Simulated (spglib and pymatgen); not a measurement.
Simulated powder pattern, Cu Kα1, λ = 1.54056 Å (kinematic, ideal powder, no thermal factors, no anomalous dispersion; the 14 strongest lines at most, above 1 %, up to 2θ = 90°):

```
2θ (°)  I/Imax (%)
------  ----------
22.87           50
23.42          100
28.33           12
32.97           51
33.37           27
40.84           17
47.91           18
49.88          9.9
52.90           14
53.72           17
53.99           17
59.38           17
61.34          9.8
74.12          8.4
```

**Question.** To which candidate does the pattern belong?
A. WO3, Pm-3m (No. 221), a = b = c = 3.8062 Å, α = β = γ = 90.00°
B. WO3, P-42₁m (No. 113), a = b = 7.5892 Å, c = 3.8859 Å, α = β = γ = 90.00°
C. WO3, P4/nmm, origin choice 1 (No. 129), a = b = 5.3250 Å, c = 3.9445 Å, α = β = γ = 90.00°
D. WO3, P6/mmm (No. 191), a = b = 7.4029 Å, c = 3.8064 Å, α = β = 90.00°, γ = 120.00°

**Answer.** B, WO3, P-42₁m (No. 113), a = b = 7.5892 Å, c = 3.8859 Å, α = β = γ = 90.00°

Other candidates: WO3, DFT-relaxed, Materials Project mp-19390; WO3, DFT-relaxed, Materials Project mp-19443; WO3, DFT-relaxed, Materials Project mp-545665.

The structure is the DFT-relaxed one (GGA, GGA+U or r2SCAN) of Materials Project entry mp-559122. Worked out with spglib and pymatgen to 0.01 Å.
